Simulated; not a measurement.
Consider interstitial Cu in Ti2AlC (P6_3/mmc), neutral cell. Level of theory: PBE, PAW (plane waves to 420 eV).

Cell of 72 host sites held at the relaxed PBE lattice; a 2×2×1 k-point mesh through Γ; Fermi-Dirac width 0.10 eV, spin-restricted; finite-size errors left in. Static, classical nuclei. Sites that were not tried may lie lower.

Barriers: single points on a 3×3×2 k-point mesh shifted by half a step along c at the bands' geometries.

The step: a concerted move, in which Cu travels most. Atoms about the jump, Cartesian Å from the middle of the jump, before and after:

```json
[
 {"atom": "Cu1", "x0": "-0.77", "y0": "1.33", "z0": "0.00", "x1": "0.77", "y1": "-1.33", "z1": "0.00"},
 {"atom": "Al2", "x0": "-0.80", "y0": "-0.90", "z0": "0.00", "x1": "-1.19", "y1": "-0.26", "z1": "0.00"},
 {"atom": "Al3", "x0": "2.34", "y0": "-0.47", "z0": "0.00", "x1": "2.66", "y1": "-0.16", "z1": "0.00"},
 {"atom": "Al4", "x0": "1.18", "y0": "2.42", "z0": "0.00", "x1": "0.76", "y1": "2.26", "z1": "0.00"},
 {"atom": "Ti5", "x0": "0.76", "y0": "0.44", "z0": "-2.27", "x1": "0.76", "y1": "0.44", "z1": "-2.27"},
 {"atom": "Ti6", "x0": "0.76", "y0": "0.44", "z0": "2.27", "x1": "0.76", "y1": "0.44", "z1": "2.27"},
 {"atom": "Al7", "x0": "0.76", "y0": "-3.08", "z0": "0.00", "x1": "0.82", "y1": "-3.55", "z1": "0.00"},
 {"atom": "Al8", "x0": "-2.68", "y0": "2.47", "z0": "0.00", "x1": "-2.29", "y1": "2.19", "z1": "0.00"},
 {"atom": "Ti9", "x0": "-0.77", "y0": "-2.25", "z0": "-2.35", "x1": "-0.76", "y1": "-2.21", "z1": "-2.27"},
 {"atom": "Ti10", "x0": "-2.30", "y0": "0.45", "z0": "-2.27", "x1": "-2.33", "y1": "0.46", "z1": "-2.35"},
 {"atom": "Ti11", "x0": "-0.77", "y0": "-2.25", "z0": "2.35", "x1": "-0.76", "y1": "-2.21", "z1": "2.27"},
 {"atom": "Ti12", "x0": "-2.30", "y0": "0.45", "z0": "2.27", "x1": "-2.33", "y1": "0.46", "z1": "2.35"},
 {"atom": "C13", "x0": "0.77", "y0": "-1.32", "z0": "-3.44", "x1": "0.77", "y1": "-1.33", "z1": "-3.42"},
 {"atom": "C14", "x0": "-0.77", "y0": "1.33", "z0": "-3.42", "x1": "-0.76", "y1": "1.33", "z1": "-3.44"},
 {"atom": "C15", "x0": "0.77", "y0": "-1.32", "z0": "3.44", "x1": "0.77", "y1": "-1.33", "z1": "3.42"},
 {"atom": "C16", "x0": "-0.77", "y0": "1.33", "z0": "3.42", "x1": "-0.76", "y1": "1.33", "z1": "3.44"},
 {"atom": "Ti17", "x0": "2.29", "y0": "-2.22", "z0": "-2.29", "x1": "2.30", "y1": "-2.21", "z1": "-2.27"},
 {"atom": "Ti18", "x0": "-0.77", "y0": "3.09", "z0": "-2.27", "x1": "-0.77", "y1": "3.10", "z1": "-2.29"},
 {"atom": "Ti19", "x0": "2.29", "y0": "-2.22", "z0": "2.29", "x1": "2.30", "y1": "-2.21", "z1": "2.27"},
 {"atom": "Ti20", "x0": "-0.77", "y0": "3.09", "z0": "2.27", "x1": "-0.77", "y1": "3.10", "z1": "2.29"}
]
```

Task: Give the saddle-point geometry and the barrier.

Result: 
```tsv
atom	x	y	z
Cu1	-0.13	-0.07	0.00
Al2	-2.03	-1.17	0.00
Al3	2.27	-0.43	0.00
Al4	0.76	2.18	0.00
Ti5	0.82	0.47	-2.35
Ti6	0.82	0.47	2.34
Al7	0.81	-3.06	0.00
Al8	-2.25	2.23	0.00
Ti9	-0.74	-2.20	-2.28
Ti10	-2.28	0.46	-2.28
Ti11	-0.74	-2.20	2.28
Ti12	-2.28	0.46	2.28
C13	0.79	-1.31	-3.44
C14	-0.74	1.35	-3.44
C15	0.80	-1.31	3.44
C16	-0.74	1.35	3.44
Ti17	2.33	-2.19	-2.30
Ti18	-0.73	3.12	-2.30
Ti19	2.33	-2.19	2.30
Ti20	-0.73	3.12	2.30
```
It lies 0.54 eV above the start and 0.54 eV above the end. The saddle point's order was not checked, and it lies on a symmetry element of the cell, where a band can be held.
